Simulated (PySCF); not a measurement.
Gas-phase reaction: 2 AlCH₃ + 2 CH₃CO (acetyl) → 2 AlH + C₄H₂ + 2 CH₃OH

Computed with PySCF (xtb for GFN2) and rigid-rotor harmonic-oscillator thermochemistry at 1 bar. † marks an energy on the PBE0/def2-TZVP geometry and frequencies; other levels use their own. CCSD(T) freezes the core. 6-31G* has spherical d functions here. Open shells (unrestricted): CH₃CO (acetyl) (multiplicity 2); the rest are closed-shell singlets. GFN2 has no spin-polarisation term. B3LYP is the form with VWN-RPA correlation. AlCH₃: computed as isolated molecules; such fragments, hydroxides, amides, oligomers or adducts are transient or little studied in the gas. CCSD(T) isn't extrapolated to the basis-set limit.

```tsv
level	ΔH°(298 K), kJ
B3LYP/6-31G*	282
BLYP/def2-TZVP†	[?]
CCSD(T)/def2-SVP†	256
GFN2-xTB	-56
HF/6-31G*	[?]
HF/def2-TZVP†	[?]
M06-2X/def2-TZVP†	230
PBE/def2-TZVP†	270
PBE0/def2-SVP†	303
ωB97M-V/def2-TZVP†	251
ωB97X-V/def2-TZVP†	[?]
```

### Question
Some entries are withheld; supply them.

### Answer

- BLYP/def2-TZVP†, ΔH°(298 K), kJ: 230
- HF/6-31G*, ΔH°(298 K), kJ: 320
- HF/def2-TZVP†, ΔH°(298 K), kJ: 282
- ωB97X-V/def2-TZVP†, ΔH°(298 K), kJ: 276
